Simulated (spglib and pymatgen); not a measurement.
Simulated powder pattern, Co Kα, λ = 1.79026 Å (kinematic, ideal powder, no thermal factors, no anomalous dispersion; the 14 strongest lines at most, above 1 %, up to 2θ = 90°):

```csv
2θ (°),I/Imax (%)
32.87,29
33.11,34
34.67,64
34.90,73
35.15,54
35.24,100
36.12,37
39.66,18
43.59,26
45.00,19
46.30,22
46.61,23
47.51,21
66.19,30
```

Question: To which candidate does the pattern belong?
A. Rb(TeO3)2, Fd-3m, origin choice 1 (No. 227), a = b = c = 10.3841 Å, α = β = γ = 90.00°
B. Rb2Mn3O4, C2/c (No. 15), a = 15.5640 Å, b = 6.6529 Å, c = 5.9790 Å, α = γ = 90.00°, β = 101.93°
C. Rb3MnO3, P2₁/c (No. 14), a = 6.8976 Å, b = 11.8584 Å, c = 7.0461 Å, α = γ = 90.00°, β = 98.41°
D. Rb3ClO, Pnma (No. 62), a = 8.7137 Å, b = 4.3214 Å, c = 15.7208 Å, α = β = γ = 90.00°

Answer: C, Rb3MnO3, P2₁/c (No. 14), a = 6.8976 Å, b = 11.8584 Å, c = 7.0461 Å, α = γ = 90.00°, β = 98.41°

Other candidates: Rb2Mn3O4, DFT-relaxed, Materials Project mp-1188117; Rb3ClO, DFT-relaxed, Materials Project mp-755428; Rb(TeO3)2, DFT-relaxed, Materials Project mp-38070.

Structure: Materials Project mp-553971, relaxed with DFT. Worked out with spglib and pymatgen to 0.01 Å.
